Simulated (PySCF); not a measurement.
# Worked example: chemical shift, span and skew from a shielding tensor

(Z)-pent-2-enenitrile (C5H7N), SMILES C(/C=C\C#N)C. Atoms are numbered in the order given.

```xyz
13

C     -2.2798     0.6274     0.5402
C     -1.2667    -0.4227     0.0622
C     -0.3614     0.1044    -1.0062
C      0.9788     0.2110    -0.9349
C      1.7384    -0.1944     0.2082
N      2.3636    -0.5191     1.1321
H     -1.7683     1.4916     0.9916
H     -2.8978     0.9993    -0.2933
H     -2.9565     0.1994     1.2954
H     -0.6719    -0.7939     0.9112
H     -1.8150    -1.2912    -0.3469
H     -0.8426     0.4534    -1.9276
H      1.5511     0.6216    -1.7717
```
Charge 0, spin multiplicity 1.

Coordinates come from a B3LYP-D3(BJ)/def2-SVP optimisation. One conformer was computed; it need not be the lowest.

GIAO shieldings from PBE/pcSseg-1 (PySCF), non-relativistic, no solvent. The symmetric part of the tensor of C3 has the principal values -116.5, 14.0, 147.5 ppm. The same nucleus in TMS has σ = 182.0 ppm at this level (PySCF, at its B3LYP-D3(BJ)/def2-TZVP geometry).

Task: Work out the isotropic shielding, the ¹³C shift against TMS, the span and the skew.

Result: 
σ(iso) = (σ11 + σ22 + σ33)/3 = 15.0 ppm. δ = σ(ref) − σ(iso) = 182.0 − (15.0) = 167.0 ppm.
Span Ω = σ33 − σ11 = 264.0 ppm. Skew κ = 3(σ(iso) − σ22)/Ω = 0.01. Tumbling in solution averages the tensor to δ; in a static solid the shielding alone would spread this spin-1/2 line over Ω.
